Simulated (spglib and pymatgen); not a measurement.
Space group Pmmn, origin choice 1 (No. 59); a = 3.190 Å, b = 3.867 Å, c = 7.952 Å, α = β = γ = 90.00°

| atom | site | symmetry | x | y | z |
|---|---|---|---|---|---|
| Cr | 2a | mm2 | 0.0000 | 0.0000 | 0.1060 |
| Cl | 2b | mm2 | 0.5000 | 0.0000 | 0.3186 |
| O | 2b | mm2 | 0.0000 | 0.5000 | 0.0522 |

Task: How many optical modes are there at Γ, of which symmetry, and which show in IR and Raman spectra?

Result: Point group mmm, 6 atoms in the primitive cell, 18 modes. Γ = 3Ag + 3B2g + 3B3g + 3B1u + 3B2u + 3B3u. Acoustic: B1u + B2u + B3u. IR active: 2B1u + 2B2u + 2B3u. Raman active: 3Ag + 3B2g + 3B3g. Silent: none. (Labels as in phonopy's character tables, standard setting.)

Task: State what symmetry allows for the dielectric, piezoelectric and elastic tensors.

Result: Point group: mmm
Centre of inversion: yes
Chiral (Sohncke) group: no
Spontaneous polarisation: forbidden
Dielectric tensor: 3 independent; non-zero ε11, ε22, ε33
Piezoelectric tensor: all zero
Elastic tensor: 9 independent; non-zero C11, C12, C13, C22, C23, C33, C44, C55, C66

(Cartesian frame: a along x, b in the xy plane; Voigt indices.)

Structure: Materials Project mp-22946, relaxed with DFT. Analysis: spglib and pymatgen, 0.01 Å.
